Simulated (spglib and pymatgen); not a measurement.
# YbIn$_{4}$Rh in Pmma

```cif
data_In8Rh2Yb2
_chemical_formula_sum 'Yb2 In8 Rh2'
_space_group_name_H-M_alt 'Pmma'
_space_group_IT_number 51
_space_group_name_Hall '-P 2a 2a'
_cell_length_a 8.74302
_cell_length_b 4.27560
_cell_length_c 7.50526
_cell_angle_alpha 90.000
_cell_angle_beta 90.000
_cell_angle_gamma 90.000
loop_
_atom_site_label
_atom_site_type_symbol
_atom_site_symmetry_multiplicity
_atom_site_Wyckoff_symbol
_atom_site_fract_x
_atom_site_fract_y
_atom_site_fract_z
_atom_site_occupancy
Yb1 Yb 2 e 0.25000 0.00000 0.40059 1
In1 In 4 j 0.06303 0.50000 0.68464 1
In2 In 2 a 0.00000 0.00000 0.00000 1
In3 In 2 f 0.25000 0.50000 0.06805 1
Rh1 Rh 2 e 0.75000 0.00000 0.19691 1
```

Question: Decompose the zone-centre vibrations into irreducible representations and say which are IR or Raman active.

Answer: Point group mmm, 12 atoms in the primitive cell, 36 modes. Γ = 5Ag + B1g + 5B2g + 4B3g + 2Au + 7B1u + 5B2u + 7B3u. Acoustic: B1u + B2u + B3u. IR active: 6B1u + 4B2u + 6B3u. Raman active: 5Ag + B1g + 5B2g + 4B3g. Silent: 2Au. (Labels as in phonopy's character tables, standard setting.)

The structure is the DFT-relaxed one (GGA, GGA+U or r2SCAN) of Materials Project entry mp-672274. By spglib and pymatgen, symprec 0.01 Å.
